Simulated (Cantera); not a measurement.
Predominance diagram of Li at 1225 K against the partial pressures of O2 and F2 (log10, bar). Cantera with NASA thermochemical tables; ideal gases at 1 bar, condensed phases pure. Candidates: Li(l), LiF(l), Li2O(s). Only these pure phases compete in this equilibrium. Not in the tables: the peroxide.

Problem. Which phase is stable at these pairs, and which metal-bearing vapour leads over it? (-4.6, -5); (-7.5, -11); (-8.9, -17); (1, -9); (-5.4, -3); (-0.4, -19); (-9.6, -25)

Solution. 
| log p(O2) | log p(F2) | phase | chief vapour | log p (bar) |
|---|---|---|---|---|
| -4.6 | -5 | LiF(l) | Li2F2 | -3.7 |
| -7.5 | -11 | LiF(l) | Li2F2 | -3.7 |
| -8.9 | -17 | LiF(l) | Li2F2 | -3.7 |
| 1 | -9 | LiF(l) | Li2F2 | -3.7 |
| -5.4 | -3 | LiF(l) | Li2F2 | -3.7 |
| -0.4 | -19 | LiF(l) | Li2F2 | -3.7 |
| -9.6 | -25 | LiF(l) | Li2F2 | -3.7 |
